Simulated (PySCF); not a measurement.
Gas-phase reaction: 6 CHF ⇌ CF4 + 2 CF + C3H6 (cyclic)

Energies from PySCF (xtb for GFN2), thermal terms from the rigid-rotor harmonic-oscillator model, ideal gas at 1 bar. † marks an energy on the PBE0/def2-TZVP geometry and frequencies; other levels use their own. MP2 freezes the core. 6-31G* has spherical d functions here. Open shells (unrestricted): CF (multiplicity 2, electronic degeneracy 4); the rest are closed-shell singlets. GFN2 has no spin-polarisation term. Spin-orbit splitting is ignored; it lowers the true energy and changes the entropy of CF. B3LYP is the form with VWN-RPA correlation. CHF: computed as isolated molecules; such fragments, hydroxides, amides, oligomers or adducts are transient or little studied in the gas. MP2 isn't extrapolated to the basis-set limit; its ΔH°(298 K) is -1432.5 kJ in def2-SVP and -1376.8 kJ in def2-TZVPP. The harmonic model lacks anharmonicity and excited electronic states, which grow with temperature; levels with a mode under 35 cm⁻¹ are left out.

| level | ΔE electronic, kJ | ΔH°(298 K), kJ | ΔS°(298 K), J/K | ΔG°(600 K), kJ |
|---|---|---|---|---|
| B3LYP/6-31G* | -1390 | -1328 | -415 | -1078 |
| B3LYP/def2-TZVP† | -1319 | -1258 | -415 | -1008 |
| GFN2-xTB | -1257 | -1198 | -410 | -951 |
| M06-2X/def2-TZVP† | -1375 | -1314 | -415 | -1064 |
| MP2/def2-SVP† | -1493 | -1432 | -415 | -1182 |
| PBE0/def2-QZVP† | -1437 | -1377 | -415 | -1126 |
| r2SCAN/def2-TZVP† | -1456 | -1395 | -415 | -1145 |
| ωB97M-V/def2-TZVP† | -1330 | -1269 | -415 | -1018 |
ΔH° is lowest at MP2/def2-SVP† and highest at GFN2-xTB. No reference value is set beside these.
